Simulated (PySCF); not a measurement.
Gas-phase reaction: (CH₃)₂NH + C₂H₂ (acetylene) ⇌ CH₃CN + 2 CH₃

Method: PySCF energies plus ideal-gas RRHO corrections (1 bar). † marks an energy on the PBE0/def2-TZVP geometry and frequencies; other levels use their own. CCSD(T) freezes the core. 6-31G* has spherical d functions here. Open shells (unrestricted): CH₃ (multiplicity 2); the rest are closed-shell singlets. B3LYP is the form with VWN-RPA correlation. CCSD(T) isn't extrapolated to the basis-set limit; its ΔH°(298 K) is 129.3 kJ in def2-SVP and 140.4 kJ in def2-TZVPP. The harmonic model lacks anharmonicity and excited electronic states, which grow with temperature; levels with a mode under 35 cm⁻¹ are left out. Internal rotation in (CH₃)₂NH is treated as a harmonic vibration of one conformer, which makes the entropy rough.

ΔH° and ΔS° at 298 K: B3LYP/6-31G* 123 kJ, 161 J/K; B3LYP/def2-TZVP† 124 kJ, 160 J/K; BLYP/def2-TZVP† 119 kJ, 160 J/K; CCSD(T)/def2-SVP† 129 kJ, 160 J/K; HF/def2-TZVP† 5 kJ, 160 J/K; M06-2X/def2-TZVP† 159 kJ, 160 J/K.

Question: With the heat capacities included, give log10 K (1 bar) at 800, 1400, 1600, 2000, 2500 K from B3LYP/6-31G*, B3LYP/def2-TZVP†, BLYP/def2-TZVP†, CCSD(T)/def2-SVP†, HF/def2-TZVP†, M06-2X/def2-TZVP†.

Answer: 
| T (K) | B3LYP/6-31G* | B3LYP/def2-TZVP† | BLYP/def2-TZVP† | CCSD(T)/def2-SVP† | HF/def2-TZVP† | M06-2X/def2-TZVP† |
|---|---|---|---|---|---|---|
| 800 | 0.6 | 0.4 | 0.8 | 0.1 | 8.2 | -1.8 |
| 1400 | 4.0 | 3.9 | 4.1 | 3.7 | 8.3 | 2.6 |
| 1600 | 4.5 | 4.4 | 4.6 | 4.3 | 8.3 | 3.3 |
| 2000 | 5.2 | 5.1 | 5.3 | 5.0 | 8.3 | 4.2 |
| 2500 | 5.8 | 5.7 | 5.8 | 5.6 | 8.2 | 5.0 |
